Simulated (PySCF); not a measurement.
Gas-phase reaction: 2 ICl = I₂ + Cl₂

Method: PySCF energies (xtb for GFN2) plus ideal-gas RRHO corrections (1 bar). † marks an energy on the PBE0/def2-TZVP geometry and frequencies; other levels use their own. CCSD(T) freezes the core. All species are closed-shell singlets. I: scalar-relativistic def2 core potential, no spin-orbit coupling. CCSD(T) isn't extrapolated to the basis-set limit; its ΔH°(298 K) is 15.3 kJ in def2-SVP and 22.7 kJ in def2-TZVPP. The harmonic model lacks anharmonicity and excited electronic states, which grow with temperature; levels with a mode under 35 cm⁻¹ are left out.

| level | ΔE electronic, kJ | ΔH°(298 K), kJ | ΔS°(298 K), J/K | ΔG°(1000 K), kJ |
|---|---|---|---|---|
| BLYP/def2-TZVP† | 26 | 26 | -11 | 37 |
| CCSD(T)/def2-SVP† | 15 | 15 | -11 | 27 |
| GFN2-xTB | 6 | 6 | -12 | 18 |
| HF/def2-TZVP† | 24 | 24 | -11 | 36 |
| PBE0/def2-TZVP | 20 | 20 | -11 | 31 |
| r2SCAN/def2-TZVP† | 22 | 22 | -11 | 34 |
ΔH° is lowest at GFN2-xTB and highest at BLYP/def2-TZVP†. No reference value is set beside these.
